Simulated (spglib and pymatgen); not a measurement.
```yaml
crystal:
  lattice:
    - [5.29663, 0.00000, 0.00000]
    - [-2.64831, 4.58702, 0.00000]
    - [0.00000, 0.00000, 8.97233]
  atoms:
    - { symbol: Gd, position: [0.33333, 0.66667, 0.06596] }
    - { symbol: Gd, position: [0.66667, 0.33333, 0.93404] }
    - { symbol: Gd, position: [0.66667, 0.33333, 0.56596] }
    - { symbol: Gd, position: [0.33333, 0.66667, 0.43404] }
    - { symbol: Os, position: [0.00000, 0.00000, 0.00000] }
    - { symbol: Os, position: [0.00000, 0.00000, 0.50000] }
    - { symbol: Os, position: [0.82947, 0.65895, 0.25000] }
    - { symbol: Os, position: [0.17053, 0.34105, 0.75000] }
    - { symbol: Os, position: [0.17053, 0.82947, 0.75000] }
    - { symbol: Os, position: [0.82947, 0.17053, 0.25000] }
    - { symbol: Os, position: [0.34105, 0.17053, 0.25000] }
    - { symbol: Os, position: [0.65895, 0.82947, 0.75000] }
```

### Question
Compute the reciprocal basis b1, b2, b3 (a_i·b_j = 2π δ_ij).

### Answer
rows in 1/Å:
```
1.1863  0.6849  0.0000
0.0000  1.3698  0.0000
0.0000  0.0000  0.7003
```

Zone volume 1.138 Å⁻³.

### Question
How many irreducible k-points remain of a Γ-centred 6×6×4 mesh, with time reversal?

### Answer
21 of 144.

### Question
Which high-symmetry points and path would a band plot use?

### Answer
Several could match; the one computed here: the path of Hinuma et al. (seekpath, lattice type hP2): Γ–M, M–K, K–Γ, Γ–A, A–L, L–H, H–A, L–M, H–K.

```csv
point,k1,k2,k3
Γ,0.0000,0.0000,0.0000
M,0.5000,0.0000,0.0000
K,0.3333,0.3333,0.0000
A,0.0000,0.0000,0.5000
L,0.5000,0.0000,0.5000
H,0.3333,0.3333,0.5000
```

Structure: Materials Project mp-510184, relaxed with DFT. By spglib and pymatgen, symprec 0.01 Å.
